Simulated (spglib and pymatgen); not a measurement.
Film: SmGa3Pd, I-4m2 (No. 119), a = b = 4.1618 Å, c = 10.7505 Å, α = β = γ = 90.00°.

Substrate: CaF2, Fm-3m (No. 225), a = b = c = 5.5160 Å, α = β = γ = 90.00°; face (001).

Q: How well do low-index faces of SmGa3Pd match CaF2 (001)? Give a small common cell within about 3 % in length and 1 % in angle.

A: One answer among several that fit: lattice matching after Zur and McGill, cells up to 250 Å², about 3 % in length and 1 % in angle, strain as put on the film; geometry alone, chemistry at the interface ignored.

| film face | film meshes | substrate meshes | area (Å²) | side 1 (Å) | side 2 (Å) | angle (°) | strain 1 (%) | strain 2 (%) |
|---|---|---|---|---|---|---|---|---|
| (001) | 8 | 9 | 136.9 | 11.70 | 11.70 | 90.0 | -0.6 | -0.6 |
| (100) | 4 | 12 | 182.6 | 11.03 | 16.55 | 90.0 | +2.6 | -0.6 |
| (110) | 7 | 15 | 228.2 | 16.08 | 16.08 | 61.9 | +2.7 | +0.9 |
| (101) | 5 | 8 | 121.7 | 8.72 | 14.06 | 82.9 | +2.6 | -1.1 |

CaF2: Structure: Materials Project mp-2741, relaxed with DFT.

Coordinates from mp-1219024 of the Materials Project (computed, not measured). Analysis: spglib and pymatgen, 0.01 Å.
